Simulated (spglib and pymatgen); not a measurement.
```
TaCrO4
1.0
   -3.29378     3.29378     3.01380
    3.29378    -3.29378     3.01380
    3.29378     3.29378    -3.01380
Ta Cr O
2 2 8
Direct
  0.76045   0.76045   0.00000
  0.51045   0.01045   0.50000
  0.25021   0.25021   0.00000
  0.00021   0.50021   0.50000
  0.05380   0.74953   0.30427
  0.49953   0.69526   0.19573
  0.44526   0.74953   0.69573
  0.49953   0.30380   0.80427
  0.54632   0.24511   0.30121
  0.99511   0.19390   0.19879
  0.94390   0.24511   0.69879
  0.99511   0.79632   0.80121
```

### Question
Compute the reciprocal basis b1, b2, b3 (a_i·b_j = 2π δ_ij).

### Answer
rows in 1/Å:
```
0.0000  0.9538  1.0424
0.9538  0.0000  1.0424
0.9538  0.9538  0.0000
```

Zone volume 1.897 Å⁻³.

### Question
Reduce the Γ-centred 10×10×10 Monkhorst–Pack mesh by symmetry and time reversal: how many points are left?

### Answer
102 of 1000.

The structure is the DFT-relaxed one (GGA, GGA+U or r2SCAN) of Materials Project entry mp-753467. Worked out with spglib and pymatgen to 0.01 Å.
